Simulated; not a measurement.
Breaking a bond: CH, doublet.

- CASSCF(5,5)/aug-cc-pVTZ

The active space was taken from AVAS on the full valence shells. The lowest solution found at each distance is kept, so the active orbitals can change their character along the curve. Natural occupation numbers of the active orbitals:

```csv
R / Å,occupations
0.77,1.99 1.92 1.00 0.08 0.01
0.84,1.99 1.92 1.00 0.08 0.01
0.88,1.99 1.92 1.00 0.08 0.01
0.93,1.99 1.92 1.00 0.07 0.01
0.97,1.99 1.93 1.00 0.07 0.01
1.03,1.98 1.93 1.00 0.07 0.02
1.05,1.98 1.93 1.00 0.07 0.02
1.08,1.98 1.93 1.00 0.07 0.02
1.11,1.98 1.93 1.00 0.07 0.02
1.15,1.98 1.93 1.00 0.07 0.03
1.20,1.97 1.93 1.00 0.07 0.03
1.28,1.97 1.93 1.00 0.07 0.04
1.35,1.96 1.92 1.00 0.07 0.05
1.44,1.96 1.92 1.00 0.07 0.06
1.56,1.95 1.90 1.00 0.09 0.06
1.71,1.95 1.85 1.00 0.14 0.06
1.89,1.95 1.78 1.00 0.21 0.06
2.10,1.95 1.67 1.00 0.33 0.05
2.38,1.95 1.49 1.00 0.51 0.05
2.70,1.95 1.31 1.00 0.68 0.05
3.09,1.95 1.18 1.00 0.82 0.05
3.67,1.95 1.08 1.00 0.92 0.05
```
